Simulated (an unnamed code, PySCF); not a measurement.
Ways to break one bond of OB(O)F [fluoroboronic acid]:

A. OB(O)F [fluoroboronic acid] -> O[B]O + F atom
B. OB(O)F -> O[B]F + [OH] (HO)
C. OB(O)F → [O]B(O)F + H atom

Quantity: bond dissociation energy (enthalpy at 298 K, with B3LYP-D3(BJ) rigid-rotor harmonic-oscillator terms), kcal/mol. Structures are relaxed separately at B3LYP-D3(BJ)/def2-TZVP in the unnamed code, one conformer each, not searched for the lowest. Frequencies are from the unnamed code or PySCF. Cores are frozen in the correlated levels unless marked. Open shells are spin-unrestricted. No spin-orbit coupling. No relativistic terms. CBS marks a two-point X^-3 extrapolation of the correlation energy; Hartree-Fock from the larger set. The bracket is a focal-point correction in the basis named.

```tsv
	BHLYP-D4/def2-TZVPD (unnamed code + dftd4)	LC-wPBE-D4/def2-TZVPD (unnamed code + dftd4)	SCS-MP2/STO-3G (unnamed code)	RI-MP2/CBS(cc-pVTZ,cc-pVQZ)+[CCSD(T)-MP2]/cc-pVTZ (unnamed code)
A	164.8	171.4	140.7	?
B	142.7	146.7	135.4	?
C	112.2	115.9	97.3	?
```

Question: Some entries are withheld; supply them.

Answer: 
- A, RI-MP2/CBS(cc-pVTZ,cc-pVQZ)+[CCSD(T)-MP2]/cc-pVTZ (unnamed code): 175.2
- B, RI-MP2/CBS(cc-pVTZ,cc-pVQZ)+[CCSD(T)-MP2]/cc-pVTZ (unnamed code): 151.7
- C, RI-MP2/CBS(cc-pVTZ,cc-pVQZ)+[CCSD(T)-MP2]/cc-pVTZ (unnamed code): 121.1
